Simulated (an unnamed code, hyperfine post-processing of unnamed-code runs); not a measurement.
## 7Li NMR of paramagnetic LiMnF3

Aim: the shifts that the unpaired electrons of Mn give to the NMR lines of 7Li and 19F in LiMnF3 at 320 K.

Program: the unnamed code. Level of theory: DFT, PBEsol+U, plane-wave PAW, default files (PAW set soft_2), collinear spin, scalar-relativistic. Results are calculated unless marked as measured.

### Step 1. Starting point

Symmetry: Cmcm, No. 63, orthorhombic system. Conventional cell: a = 3.029 Å, b = 9.661 Å, c = 7.107 Å, α = 90.00°, β = 90.00°, γ = 90.00°. Nearest to Mn lie 8 F at 2.14 to 2.47 Å. Nearest to F lie 2 Li at 1.98 Å and 2 Mn at 2.14 Å. Nearest to F lie 2 Li at 2.11 Å and 3 Mn at 2.25 to 2.47 Å. Nearest to Li lie 6 F at 1.98 to 2.11 Å. Farther neighbours and most contacts between anions are not listed.

Structure file:

```cif
data_structure
_symmetry_space_group_name_H-M 'Cmcm'
_symmetry_Int_Tables_number 63
_cell_length_a 3.0292
_cell_length_b 9.6606
_cell_length_c 7.1070
_cell_angle_alpha 90.000
_cell_angle_beta 90.000
_cell_angle_gamma 90.000
_cell_volume 207.98
loop_
_atom_site_label
_atom_site_type_symbol
_atom_site_symmetry_multiplicity
_atom_site_Wyckoff_symbol
_atom_site_fract_x
_atom_site_fract_y
_atom_site_fract_z
_atom_site_occupancy
Mn1 Mn 4 c 0.50000 0.24689 0.25000 1
F1 F 4 c 0.50000 0.40917 0.75000 1
F2 F 8 f 0.50000 0.14389 0.56875 1
Li1 Li 4 a 0.00000 0.00000 0.00000 1
```

The cell is a computed entry of the Materials Project; it need not be the form that is stable at ambient conditions. The atoms were relaxed beforehand at this level of theory at fixed cell, with all moments parallel.

### Step 2. All moments parallel

With all Mn moments parallel, the spin density at each nucleus is that of the fully magnetised paramagnet. A Hubbard U holds the open shell closer to the ion than the plain functional does, which changes how much spin reaches the ligands.

input.yaml

```yaml
crystal:
  lattice:
    - [1.514592, -4.83031, 0.0]
    - [1.514592, 4.83031, 0.0]
    - [0.0, 0.0, 7.106968]
  atoms:
    - { symbol: Mn, position: [0.2531082223, 0.7468917777, 0.75], spin: 5.0 }
    - { symbol: Mn, position: [0.7468917777, 0.2531082223, 0.25], spin: 5.0 }
    - { symbol: F, position: [0.0908255718, 0.9091744282, 0.25] }
    - { symbol: F, position: [0.3561118623, 0.6438881377, 0.0687482499] }
    - { symbol: F, position: [0.3561118623, 0.6438881377, 0.4312517501] }
    - { symbol: F, position: [0.6438881377, 0.3561118623, 0.9312517501] }
    - { symbol: F, position: [0.9091744282, 0.0908255718, 0.75] }
    - { symbol: F, position: [0.6438881377, 0.3561118623, 0.5687482499] }
    - { symbol: Li, position: [0.0, 0.0, 0.5] }
    - { symbol: Li, position: [0.0, 0.0, 0.0] }
magnetization:
  spin_polarized: true
kpoints:
  mp_grid: { grid: [7, 7, 3] }
scf:
  lower_state_search: "off"
  occupations: { method: fermi_dirac, width: 0.02 }
hamiltonian:
  xc: pbesol
  hubbard: [{ species: Mn, l: d, u_eff: 3.9 }]
output:
  efg:
    contact_densities: true
    quadrupole_moments_barn: { Mn: 0.33, Li: -0.0401 }
  forces: false
  write_density: true
  write_potential: true
  elf: true
  volumetric_format: npy
```

On the command line:

```console
dft run input.yaml --threads 4 --pin off --max-ram 8192MiB --backend cpu --events-out ev --progress --plain --runs-dir out
```

Numbers of over 12 decimals in the logs are rounded to 6 here.

What it wrote:

```text
[a pick of lines, long numbers rounded; other set-up, energy and force rows are left out]
Functional definition: PBEsol
Crystal: 10 atoms, lattice volume = 103.988 Å³
Basis set: ecut = 420 eV, 2015 PW (Γ)
Symmetry: 8 space group operations
Magnetic group: BNS 63.457 (UNI 555), of the structure as read, at distance tolerance 4.7e-5 Å
k-points: 32 of 147
Functional: x = pbesol(κ = 0.804, μ = 0.123457), c = pbesol(β = 0.046)
SCF iter   1: F=—  HF=-12997.795526 eV  |F-HF|=—  |Δ(HF+E_count)|=         —  Δρ=5.96e-1 (↑2.14e-1 ↓5.96e-1)  dr2=6.72e2  dr2_m=4.49e1  M=2.972 μB ∫|m|=2.972 μB  β_m=0.30  ethr=3.10e-3  ⟨swp⟩=6.2  Hψ=13203  notcnv=0  defer=7
preconditioner: auto → Kerker (q_TF=auto, 2.601 Å⁻¹)  [metal: Δε(μ)=0.001 eV  Ē_g=14.716 eV  σ=0.020 eV  W_gap=0.01  n_scr=26 (ndim 8)  ℏωp=27.7 eV  f_vac=0.000  D(μ)=14.05/eV (n_scr^D=210)]
SCF iter   2: F=—  HF=-12956.928982 eV  |F-HF|=—  |Δ(HF+E_count)|=    4.09e1  Δρ=9.14e-2 (↑9.14e-2 ↓8.94e-2)  dr2=1.62e1  dr2_m=1.65e-1  M=10.000 μB ∫|m|=10.000 μB  β_m=0.30  ethr=3.10e-3  ⟨swp⟩=4.5  Hψ=10520  notcnv=0  defer=331
preconditioner: auto → Resta (q_TF=auto, 2.601 Å⁻¹)  ε∞=3.6  [insulator: Δε(μ)=3.193 eV  Ē_g=17.062 eV  σ=0.020 eV  W_gap=1.00  n_scr=26 (ndim 8)  ℏωp=27.7 eV  f_vac=0.000  D(μ)=0.00/eV (n_scr^D=0)  ε∞_Penn≈3.6]
SCF iter   3: F=—  HF=-12953.011172 eV  |F-HF|=—  |Δ(HF+E_count)|=    3.92e0  Δρ=5.12e-2 (↑4.32e-2 ↓5.12e-2)  dr2=4.32e0  dr2_m=1.25e-1  M=10.000 μB ∫|m|=10.000 μB  β_m=0.30  ethr=3.10e-3  ⟨swp⟩=2.9  Hψ=7294  notcnv=0  defer=402
SCF iter   4: F=—  HF=-12952.342767 eV  |F-HF|=—  |Δ(HF+E_count)|=   6.68e-1  Δρ=2.74e-2 (↑1.79e-2 ↓2.74e-2)  dr2=7.88e-1  dr2_m=1.37e-1  M=10.000 μB ∫|m|=10.000 μB  β_m=0.43  ethr=3.10e-3  ⟨swp⟩=2.6  Hψ=6968  notcnv=0  defer=403
SCF iter   5: F=—  HF=-12952.914194 eV  |F-HF|=—  |Δ(HF+E_count)|=   5.71e-1  Δρ=1.02e-2 (↑7.69e-3 ↓1.02e-2)  dr2=9.24e-2  dr2_m=4.64e-2  M=10.000 μB ∫|m|=10.001 μB  β_m=0.70  ethr=1.01e-3  ⟨swp⟩=2.6  Hψ=7126  notcnv=0  defer=403
SCF iter   6: F=—  HF=-12953.147647 eV  |F-HF|=—  |Δ(HF+E_count)|=   2.33e-1  Δρ=2.98e-3 (↑2.98e-3 ↓1.90e-3)  dr2=1.18e-2  dr2_m=5.78e-4  M=10.000 μB ∫|m|=10.002 μB  β_m=0.73  ethr=1.18e-4  ⟨swp⟩=2.9  Hψ=6733  notcnv=0  defer=403
SCF iter   7: F=—  HF=-12953.146422 eV  |F-HF|=—  |Δ(HF+E_count)|=   1.22e-3  Δρ=7.22e-4 (↑6.79e-4 ↓7.22e-4)  dr2=1.61e-3  dr2_m=6.56e-5  M=10.000 μB ∫|m|=10.001 μB  β_m=0.72  ethr=1.51e-5  ⟨swp⟩=2.7  Hψ=6453  notcnv=0  defer=403
SCF iter   8: F=—  HF=-12953.146611 eV  |F-HF|=—  |Δ(HF+E_count)|=   1.89e-4  Δρ=3.22e-4 (↑3.22e-4 ↓2.38e-4)  dr2=2.96e-4  dr2_m=1.43e-5  M=10.000 μB ∫|m|=10.001 μB  β_m=0.86  ethr=2.06e-6  ⟨swp⟩=2.0  Hψ=4905  notcnv=0  defer=403
SCF iter   9: F=—  HF=-12953.146775 eV  |F-HF|=—  |Δ(HF+E_count)|=   1.64e-4  Δρ=8.76e-5 (↑8.24e-5 ↓8.76e-5)  dr2=2.80e-5  dr2_m=1.35e-7  M=10.000 μB ∫|m|=10.001 μB  β_m=0.90  ethr=3.80e-7  ⟨swp⟩=2.0  Hψ=5408  notcnv=0  defer=403
SCF iter  10: F=—  HF=-12953.146781 eV  |F-HF|=—  |Δ(HF+E_count)|=   6.04e-6  Δρ=6.32e-5 (↑6.32e-5 ↓6.14e-5)  dr2=9.49e-6  dr2_m=5.36e-8  M=10.000 μB ∫|m|=10.001 μB  β_m=0.73  ethr=3.58e-8  ⟨swp⟩=2.0  Hψ=5185  notcnv=0  defer=403
iter 11 met the thresholds in force, and the SCF goes on: an eigenvalue changes by 0.21 meV, over its tolerance of 0.07 meV (output.eigenvalues, Limitations)
SCF iter  11: F=-12953.146780 eV  HF=-12953.146780 eV  |F-HF|=8.44e-8  |Δ(HF+E_count)|=   1.78e-6  Δρ=6.36e-6 (↑6.36e-6 ↓4.23e-6)  dr2=8.79e-8  dr2_m=5.30e-9  M=10.000 μB ∫|m|=10.001 μB  β_m=0.86  ethr=1.28e-10  ⟨swp⟩=9.4  Hψ=16013  notcnv=0
SCF iter  12: F=-12953.146780 eV  HF=-12953.146780 eV  |F-HF|=5.90e-9  |Δ(HF+E_count)|=   9.37e-8  Δρ=1.70e-6 (↑1.70e-6 ↓1.18e-6)  dr2=6.59e-9  dr2_m=3.73e-10  M=10.000 μB ∫|m|=10.001 μB  ethr=1.13e-10  ⟨swp⟩=1.3  Hψ=8660  notcnv=0
SCF 1 converged in 12 iterations: F = -12953.146780 eV  dr2 = 6.59e-9
SCF converged after 12 iterations
an eigenvalue changed by more than its tolerance at an iteration that met the thresholds in force, so the SCF went on 1 time: the last check found none over its tolerance
Magnetization: 10.0000 μB (44.0000 up, 34.0000 down)
Absolute magnetization: 10.0014 μB (∫|ρ↑−ρ↓|, with the PAW one-centre terms)
Per-site moments (μB) at R_I (Å): [(4.258034, 0.881548), (4.258034, 0.881548), (0.045667, 0.817406), (0.042471, 0.871630), (0.042471, 0.871630), (0.042471, 0.871630), (0.045667, 0.817406), (0.042471, 0.871630), (0.00129782, 0.817406), (0.00129782, 0.817406)]
Free energy (F): -12953.146780 eV
Fermi energy:    6.925064 eV
--- PAW observables at the nuclei: V_zz in 10²¹ V/m², potentials from the cell's mean, atoms counted from 1 ---
  atom   1  Mn V_zz =    -2.264993   η = 0.6995   by run symmetry: allowed   C_q = -18.0732 MHz
            electrostatic potential = -3025.500642 V   contact ρ = 87569.426774 e/Å³   contact ρ_s (e/Å³): all electrons -5.110520, valence +5.003238
  atom   2  Mn V_zz =    -2.264993   η = 0.6995   by run symmetry: allowed   C_q = -18.0732 MHz
            electrostatic potential = -3025.500642 V   contact ρ = 87569.426774 e/Å³   contact ρ_s (e/Å³): all electrons -5.110520, valence +5.003238
  atom   3  F  V_zz =    -2.773678   η = 0.6967   by run symmetry: allowed
            electrostatic potential = -736.856608 V   contact ρ = 3109.021720 e/Å³   contact ρ_s (e/Å³): all electrons +0.647694, valence +0.772019
  atom   4  F  V_zz =    -3.788099   η = 0.1539   by run symmetry: allowed
            electrostatic potential = -737.013458 V   contact ρ = 3109.451679 e/Å³   contact ρ_s (e/Å³): all electrons +0.689941, valence +0.806692
  atom   5  F  V_zz =    -3.788099   η = 0.1539   by run symmetry: allowed
            electrostatic potential = -737.013458 V   contact ρ = 3109.451679 e/Å³   contact ρ_s (e/Å³): all electrons +0.689941, valence +0.806692
  atom   6  F  V_zz =    -3.788099   η = 0.1539   by run symmetry: allowed
            electrostatic potential = -737.013458 V   contact ρ = 3109.451679 e/Å³   contact ρ_s (e/Å³): all electrons +0.689941, valence +0.806692
  atom   7  F  V_zz =    -2.773678   η = 0.6967   by run symmetry: allowed
            electrostatic potential = -736.856608 V   contact ρ = 3109.021720 e/Å³   contact ρ_s (e/Å³): all electrons +0.647694, valence +0.772019
  atom   8  F  V_zz =    -3.788099   η = 0.1539   by run symmetry: allowed
            electrostatic potential = -737.013458 V   contact ρ = 3109.451679 e/Å³   contact ρ_s (e/Å³): all electrons +0.689941, valence +0.806692
  atom   9  Li V_zz =    +0.099274   η = 0.9317   by run symmetry: allowed   C_q = -0.0963 MHz
            electrostatic potential = -168.677277 V   contact ρ = 92.887493 e/Å³   contact ρ_s (e/Å³): all electrons +0.006622, valence +0.006636
  atom  10  Li V_zz =    +0.099274   η = 0.9317   by run symmetry: allowed   C_q = -0.0963 MHz
            electrostatic potential = -168.677277 V   contact ρ = 92.887493 e/Å³   contact ρ_s (e/Å³): all electrons +0.006622, valence +0.006636
--- Band table (eV; the first three rows and the last of 64) ---
  k-point 0 ↑: bands = ["-74.2333", "-74.2332", "-43.1257", "-43.1251", "-43.1235", "-43.1192", "-43.0745", "-43.0741", "-37.0836", "-37.0804", "-16.9041", "-16.5710", "-16.2813", "-16.1865", "-16.1859", "-15.9535", "-0.4611", "-0.3520", "0.2822", "0.6961", "0.6990", "0.7944", "0.9764", "1.1546", "1.2117", "1.4733", "1.8591", "1.8783", "2.1255", "2.4112", "2.4321", "2.6690", "2.7784", "3.1030", "3.1375", "3.3828", "3.5038", "3.5319", "3.8180", "4.0648", "4.2771", "4.2894", "4.6009", "4.6630", "8.9854", "11.5309", "13.7350", "13.9997", "16.3610", "16.7469", "17.0338", "17.6116", "18.5287", "19.2599"]
  k-point 1 ↑: bands = ["-74.2332", "-74.2331", "-43.1255", "-43.1253", "-43.1225", "-43.1203", "-43.0744", "-43.0742", "-37.0828", "-37.0812", "-16.8365", "-16.6746", "-16.2910", "-16.2288", "-16.0749", "-15.9774", "-0.4736", "-0.4430", "0.2242", "0.4975", "0.7617", "0.8996", "1.1834", "1.3146", "1.3206", "1.5884", "1.6546", "1.8984", "2.3262", "2.3937", "2.3971", "2.5970", "2.6735", "2.8474", "3.1954", "3.3307", "3.4528", "3.5179", "3.9330", "4.1069", "4.1576", "4.2545", "4.6283", "4.6554", "9.5343", "10.7261", "14.1626", "14.9459", "15.2951", "16.4380", "17.1962", "17.4761", "18.8598", "19.3739"]
  k-point 2 ↑: bands = ["-74.2323", "-74.2322", "-43.1245", "-43.1240", "-43.1224", "-43.1185", "-43.0844", "-43.0840", "-37.0818", "-37.0788", "-16.8336", "-16.5483", "-16.2523", "-16.2069", "-16.1716", "-15.9470", "-0.3176", "-0.1608", "0.1826", "0.4004", "0.4605", "0.8179", "0.9951", "1.2997", "1.3103", "1.5656", "1.7009", "1.7120", "1.9683", "2.1994", "2.2924", "2.4176", "2.5744", "3.1418", "3.2496", "3.3617", "3.4953", "3.5147", "4.0108", "4.1850", "4.2004", "4.2717", "4.5425", "4.6565", "9.6277", "11.8867", "14.0278", "14.4562", "16.2115", "17.1631", "17.3655", "17.6562", "18.5677", "19.0526"]
  k-point 31 ↓: bands = ["-69.1561", "-69.1559", "-38.1384", "-38.1378", "-38.1318", "-38.1286", "-38.0762", "-38.0760", "-37.0803", "-37.0785", "-16.5922", "-16.4811", "-16.2762", "-16.2461", "-15.9441", "-15.8798", "0.2456", "0.4217", "1.2126", "1.2238", "1.6557", "1.9639", "2.0132", "2.1492", "2.2685", "2.3325", "2.3805", "2.4977", "2.6776", "2.8190", "2.8253", "2.8697", "3.1594", "3.2437", "10.2899", "10.3060", "10.9551", "11.0079", "11.1573", "11.2248", "11.3727", "11.4416", "11.5964", "11.6376", "11.8107", "12.6781", "13.6261", "14.1600", "15.6011", "16.9047", "18.9529", "19.2987", "19.8855", "20.3244"]
Occupation matrices written to <dir>
```

The job ended after 7.3 s (4 threads of Intel Xeon Platinum 8375C at 2.90GHz (Ice Lake), shared host; peak memory 0.76 GiB; 26 s of CPU time).

The cell holds 10.00 μB on 2 Mn, so S = 2.50. The contact field is B = (2μ₀/3) μB ρ_s, 7.769 T for 1 e/Å³, and A_iso = γB/(2πS) sums over all ions. The valence part leaves out the polarisation of the shells that the files keep in the core (H has none; for Li and Na most or all inner electrons count as valence):

```
site  atom  atoms in cell                                                  links to Mn  field (T)  valence part (T)  A_iso (MHz)
  Li     9              2  10 Mn through links of 88 to 93° (8), 108° (4) and 157° (4)     0.0514            0.0516        0.341
F(1)     3              2                                     bonded to 2 Mn at 2.14 Å       5.03              6.00         80.7
F(2)     4              4                             bonded to 3 Mn at 2.25 to 2.47 Å       5.36              6.27         85.9
```

Spin density in the bc plane of the conventional cell at fractional x = 0.000, with atoms of Mn and F and Li within 0.2 Å of it.

Ten even steps from '0' (0.0 e/Å³) to '9' (7.4 e/Å³), each cell a mean:
```
000000000000000000000000000
000000000000000000000000000
000000000000000000000000000
000001441000000000000000000
000002993000000000000000000
000001441000000000000000000
000000000000000000000000000
000000000000000000000000000
000000000000000000000000000
000000000000000000000000000
000000000000000000000000000
000000000000000000000000000
000000000000000000012100000
000000000000000000159400000
000000000000000000159400000
000000000000000000012100000
000000000000000000000000000
000000000000000000000000000
000000000000000000000000000
```
Columns run along b (9.7 Å), rows up along c (7.1 Å), edges of the conventional cell, whose origin can differ from the input's. Atoms in or near the plane, at fractional coordinates: Mn at (0.75, 0.25), Mn at (0.25, 0.75), F at (0.91, 0.75), F at (0.64, 0.57), F at (0.64, 0.93), F at (0.36, 0.43), F at (0.09, 0.25), F at (0.36, 0.07), Li at (0.00, 0.00), Li at (0.00, 0.50).

### Step 3. Spin flips

Above the ordering point the moments are not free: their couplings set the Weiss constant, which scales every shift. Reversing one ion measures these couplings, and shows at once how much of each shift that ion sends.

input.yaml: that of step 2 with these lines changed.

```diff
@@ -6,4 +6,4 @@
   atoms:
-    - { symbol: Mn, position: [0.2531082223, 0.7468917777, 0.75], spin: 5.0 }
-    - { symbol: Mn, position: [0.7468917777, 0.2531082223, 0.25], spin: 5.0 }
+    - { symbol: Mn, position: [0.2531082223, 0.7468917777, 0.75], spin: -4.3 }
+    - { symbol: Mn, position: [0.7468917777, 0.2531082223, 0.25], spin: 4.3 }
     - { symbol: F, position: [0.0908255718, 0.9091744282, 0.25] }
@@ -31,5 +31 @@
   forces: false
-  write_density: true
-  write_potential: true
-  elf: true
-  volumetric_format: npy
```

What it wrote:

```text
[a pick of lines, long numbers rounded; other set-up, energy and force rows are left out]
[...]
atom   1  Mn V_zz =    -2.266421   η = 0.6975   by run symmetry: allowed   C_q = -18.0846 MHz
[...]
atom   2  Mn V_zz =    -2.266421   η = 0.6975   by run symmetry: allowed   C_q = -18.0846 MHz
[...]
atom   3  F  V_zz =    -2.791910   η = 0.6868   by run symmetry: allowed
[...]
atom   4  F  V_zz =    -3.799046   η = 0.1388   by run symmetry: allowed
[...]
atom   5  F  V_zz =    -3.799046   η = 0.1388   by run symmetry: allowed
[...]
atom   6  F  V_zz =    -3.799046   η = 0.1388   by run symmetry: allowed
[...]
atom   7  F  V_zz =    -2.791910   η = 0.6868   by run symmetry: allowed
[...]
atom   8  F  V_zz =    -3.799046   η = 0.1388   by run symmetry: allowed
[...]
atom   9  Li V_zz =    +0.099326   η = 0.9321   by run symmetry: allowed   C_q = -0.0963 MHz
[...]
atom  10  Li V_zz =    +0.099326   η = 0.9321   by run symmetry: allowed   C_q = -0.0963 MHz
[...]
Occupation matrices written to <dir>
```

Run time: 8.7 s. Hardware: 4 threads; peak memory 0.71 GiB.

The parallel state has -12953.1468 eV at zero smearing. Each flip reverses one ion with all its periodic images. It gives an energy and, by half the change of the contact field, the share of that set of ions in each shift at 320 K (ppm; atoms of one site can get unlike shares):

```csv
atom reversed,energy (eV),change (meV),Li,F(1),F(2)
Mn1,-12953.1554,-8.7,126,401 / 24200,6210 / 20000
```

In mean-field theory Θ = ΔE (S + 1) / (6 S k_B): Θ = -23 K. Couplings between an ion and its own images are missing, and in this cell images lie no farther than 1.2 times the shortest distance between magnetic ions, so couplings that may matter are lost and this Θ is not relied on. Θ = 0 is used for the shifts.

### Step 4. Cost against result

Spin transfer to the ligands hangs on how far the functional delocalises the open shell, so other levels show how much the fields depend on it.

Contact fields (T) with all moments parallel; times on 4 threads of Intel Xeon Platinum 8375C at 2.90GHz (Ice Lake), shared host. B3LYP ran on a 5×5×2 mesh, against 7×7×3 for the first row. Each level takes the cutoff that its files ask for.

| level | moment (μB) | time | Li | F(1) | F(2) |
| --- | --- | --- | --- | --- | --- |
| PBEsol +U Mn 3.9 eV | 10.00 | 7.3 s | 0.0514 | 5.03 | 5.36 |
| r2SCAN +U Mn 2 eV | 10.00 | 15 s | 0.0297 | 6.05 | 6.31 |
| PBEsol +U Mn 5 eV | 10.00 | 5.5 s | 0.0485 | 4.82 | 5.13 |
| B3LYP | 10.00 | 34 s | 0.0362 | 5.95 | 6.22 |

### Step 5. Scaling to the paramagnet

The shift is δ = B · g μB (S + 1) / (3 k_B (T − Θ)) with g = 2; at 320 K and Θ = 0 K one tesla gives 4898 ppm. The anisotropy is a sum over point dipoles on the Mn ions, scaled alike; on atoms bound to Mn, spin in their own p shell adds an anisotropy that this leaves out.

```csv
site,nucleus,δ_iso (ppm),with the calculated Θ,reduced anisotropy (ppm),asymmetry
Li,7Li,252,235,2380,0.52
F(1),19F,24600,23000,-4400,0.32
F(2),19F,26300,24500,-2400,0.85
```

The reduced anisotropy is δ_zz − δ_iso, with zz the principal value farthest from δ_iso. The Weiss constant adds its own doubt: exchange couplings from semilocal functionals with a U can miss even their sign, and a Θ lower by 100 K would lower every shift by 24 %.

7Li MAS at 9.4 T (155.6 MHz), 60 kHz, 320 K; contact and dipolar shift alone, no orbital or quadrupolar part; lines under 1.5 % of the strongest are left out. Lines of the NMR spectrum (strongest = 100):

| position (ppm) | label | intensity |
| --- | --- | --- |
| -2062.3 | Li -6 | 2.9 |
| -1676.6 | Li -5 | 11 |
| -1290.9 | Li -4 | 33 |
| -905.2 | Li -3 | 67 |
| -519.5 | Li -2 | 100 |
| -133.7 | Li -1 | 77 |
| 252.0 | Li centre | 69 |
| 637.7 | Li +1 | 47 |
| 1023.4 | Li +2 | 32 |
| 1409.1 | Li +3 | 51 |
| 1794.8 | Li +4 | 43 |
| 2180.6 | Li +5 | 28 |
| 2566.3 | Li +6 | 12 |
| 2952.0 | Li +7 | 4.2 |

### Step 6. Outcome

```json
{
  "spin of Mn": "2.50",
  "Weiss constant, mean field (rough, not used)": "-23 K",
  "7Li contact shift at 320 K, Θ = 0 K": "252 ppm",
  "19F contact shift at 320 K, Θ = 0 K": "24600, 26300 ppm"
}
```

At 320 K the Mn moments shift 7Li on Li by 252 ppm, 19F on F(1) by 24600 ppm and 19F on F(2) by 26300 ppm, scaled with a pure Curie law. No measured Weiss constant is at hand, and the one from single flips is too rough to scale with, so the shifts are given for a pure Curie law; each 30 K of Θ would move them by about 9 %. The calculated Θ of -23 K would multiply them by 0.93. Over the levels shown that keep the moment, the field at Li runs from 0.0297 T (r2SCAN +U Mn 2 eV) to 0.0514 T (PBEsol +U Mn 3.9 eV). 2 further runs of this session (trial settings, or flips that did not finish) are not shown. All this holds only well above the ordering temperature and the strongest exchange, neither of which is computed. The orbital (chemical) shift and the pseudocontact shift from g anisotropy are not included. For anions bound to the magnetic ion the point-dipole anisotropy lacks the spin in their own p orbitals, and their lines are broad and relax fast. The dipole sum is for a spherical crystallite; bulk susceptibility, which broadens real lines, and quadrupolar couplings are left out.

[Logs are printed without paths, hosts, clocks, repeated set-up lines and the standing remarks that a program may print on its own settings, such as how far it seeks lower states.]

[Hosts, paths, dates, database ids (printed as entryN), source tags and the programs' standing remarks are cut or masked in the printed files.]
